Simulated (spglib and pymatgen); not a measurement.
Film: CsBi2, Fd-3m, origin choice 1 (No. 227), a = b = c = 9.7592 Å, α = β = γ = 90.00°.

Substrate: GaN, P6₃mc (No. 186), a = b = 3.1889 Å, c = 5.1924 Å, α = β = 90.00°, γ = 120.00°; face (001).

Q: Find a small coincidence cell for low-index faces of CsBi2 on GaN (001), and its misfit.

A: One answer among several that fit: lattice matching after Zur and McGill, cells up to 250 Å², about 3 % in length and 1 % in angle, strain as put on the film; geometry alone, chemistry at the interface ignored.

| film face | film meshes | substrate meshes | area (Å²) | side 1 (Å) | side 2 (Å) | angle (°) | strain 1 (%) | strain 2 (%) |
|---|---|---|---|---|---|---|---|---|
| (001) | 5 | 27 | 237.8 | 9.57 | 25.31 | 79.1 | -2.0 | +1.7 |
| (110) | none | – | – | – | – | – | – | – |
| (111) | 4 | 19 | 167.3 | 13.90 | 13.90 | 60.0 | +0.7 | +0.7 |
| (211) | none | – | – | – | – | – | – | – |

GaN: Coordinates from mp-804 of the Materials Project (computed, not measured).

The structure is the DFT-relaxed one (GGA, GGA+U or r2SCAN) of Materials Project entry mp-23163. Worked out with spglib and pymatgen to 0.01 Å.
